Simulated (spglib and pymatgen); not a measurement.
Na₂ZnSe₂ in Ibam

Space group Ibam (No. 72); a = 6.605 Å, b = 11.715 Å, c = 6.084 Å, α = 90.00°, β = 90.00°, γ = 90.00°

| atom | site | symmetry | x | y | z |
|---|---|---|---|---|---|
| Na | 8j | ..m | 0.3406 | 0.1387 | 0.0000 |
| Zn | 4a | 222 | 0.0000 | 0.0000 | 0.2500 |
| Se | 8j | ..m | 0.2848 | 0.3853 | 0.0000 |

**Question.** Generate every atomic position in the conventional cell.

**Answer.** 20 atoms, in fractional coordinates:

```
atom       x       y       z
----  ------  ------  ------
Na    0.1594  0.3613  0.5000
Na    0.1594  0.6387  0.0000
Na    0.3406  0.1387  0.0000
Na    0.3406  0.8613  0.5000
Na    0.6594  0.1387  0.5000
Na    0.6594  0.8613  0.0000
Na    0.8406  0.3613  0.0000
Na    0.8406  0.6387  0.5000
Zn    0.0000  0.0000  0.2500
Zn    0.0000  0.0000  0.7500
Zn    0.5000  0.5000  0.2500
Zn    0.5000  0.5000  0.7500
Se    0.2152  0.1147  0.5000
Se    0.2152  0.8853  0.0000
Se    0.2848  0.3853  0.0000
Se    0.2848  0.6147  0.5000
Se    0.7152  0.3853  0.5000
Se    0.7152  0.6147  0.0000
Se    0.7848  0.1147  0.0000
Se    0.7848  0.8853  0.5000
```

The structure is the DFT-relaxed one (GGA, GGA+U or r2SCAN) of Materials Project entry mp-1021465. By spglib and pymatgen, symprec 0.01 Å.
